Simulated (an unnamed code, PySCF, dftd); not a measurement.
Species: SiF, charge 0, doublet. SiF (SMILES F[Si], doublet).
B3LYP-D3(BJ)/def2-TZVP minimum from the unnamed code:
```xyz
2

Si     0.0000     0.0000    -0.6335
F      0.0000     0.0000     0.9854
```
Charge 0, spin multiplicity 2.

Quantity: enthalpy of formation at 298 K (by atomisation, with ideal-gas terms from PySCF's Hessian at B3LYP-D3(BJ)/def2-TZVP and the atoms' measured values of the G2/97 table; no spin-orbit terms), in kcal/mol. Radicals and triplets start from unrestricted determinants; spin-orbit coupling is neglected. Cores are frozen in correlated methods. Rows without X2C or -DK are non-relativistic. CBS(X,Y): correlation extrapolated as X^-3, Hartree-Fock from the larger set (Q,5: extrapolated as (X+1)exp(-9√X)). A bracket is a step between two methods taken in the basis named. The functionals are non-relativistic, so their misses hold any scalar relativity. '+ core + X2C': CCSD(T) terms for core correlation (cc-pwCVTZ, 1s frozen past Ne) and scalar relativity (cc-pVTZ-DK).

| level | program | enthalpy of formation at 298 K (kcal/mol) | difference against the last row |
|---|---|---|---|
| PBE-D4/def2-TZVPD | unnamed code + dftd4 | -19.0 | -3.5 |
| B3LYP-D3(BJ)/def2-TZVPD | unnamed code + dftd3 | -14.7 | 0.8 |
| PBE0/def2-TZVPD | unnamed code | -11.5 | 4.0 |
| r2SCANh-D4/def2-TZVPD | unnamed code + dftd4 | -11.5 | 4.0 |
| wB97X-V/def2-TZVPD | unnamed code | -15.8 | -0.3 |
| CCSD(T)/CBS(cc-pV(T+d)Z,cc-pV(Q+d)Z) | unnamed code | -15.3 | 0.2 |
| CCSD(T)/CBS(cc-pV(Q+d)Z,cc-pV(5+d)Z) | unnamed code | -15.7 | -0.2 |
| CCSDT(Q)/cc-pV(T+d)Z | unnamed code | -8.3 | 7.2 |
| CCSD(T)/CBS(cc-pV(Q+d)Z,cc-pV(5+d)Z) + [CCSDT(Q) - CCSD(T)]/cc-pV(T+d)Z + core + X2C | unnamed code | -15.6 | -0.1 |
| CCSD(T)/CBS(cc-pV(Q+d)Z,cc-pV(5+d)Z) + [CCSDT(Q) - CCSD(T)]/cc-pV(Q+d)Z + [CCSDTQ - CCSDT(Q)]/cc-pV(D+d)Z + core + X2C | unnamed code | -15.5 | 0.0 |
